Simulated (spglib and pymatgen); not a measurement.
This cell was written in a non-standard basis with a shifted origin.

```
CELL_PARAMETERS angstrom
     -1.72889     1.51239     4.37600
     10.59868     5.64016    -0.55281
    -10.19525    -2.43409    -3.18673
ATOMIC_POSITIONS crystal
  Al 0.01555 0.79476 0.60152
  Al 0.94677 0.26037 0.40047
  Al 0.48116 0.72598 0.19941
  O  0.06484 0.13770 0.88051
  O  0.89748 0.55402 0.75807
  O  0.60383 0.96672 0.04286
  O  0.77481 0.67669 0.08616
  O  0.63716 0.00132 0.59157
  O  0.89621 0.51942 0.20936
  O  0.18751 0.38304 0.92043
  O  0.35849 0.84405 0.71477
  O  0.32516 0.84532 0.20193
  O  0.22211 0.41637 0.43965
  O  0.74021 0.67542 0.59900
  O  0.06611 0.10437 0.36129
  P  0.48116 0.72608 0.69951
  P  0.01545 0.79466 0.10142
  P  0.94687 0.26037 0.90047
```

### Question
What is the symmetry of this crystal? Give space group, standard cell and sites.

### Answer
Trigonal, point group 32, Pearson symbol hP18; the primitive cell holds 18 atoms. Sites, in one of the equivalent choices of origin:

Space group P3₁21 (No. 152); a = b = 4.9422 Å, c = 10.9555 Å, α = β = 90.00°, γ = 120.00°

| atom | site | symmetry | x | y | z |
|---|---|---|---|---|---|
| Al | 3a | .2. | 0.5344 | 0.5344 | 0.0000 |
| P | 3b | .2. | 0.5343 | 0.5343 | 0.5000 |
| O | 6c | 1 | 0.2591 | 0.4150 | 0.1168 |
| O | 6c | 1 | 0.1227 | 0.7064 | 0.2694 |

Coordinates from mp-5331 of the Materials Project (computed, not measured). By spglib and pymatgen, symprec 0.01 Å.
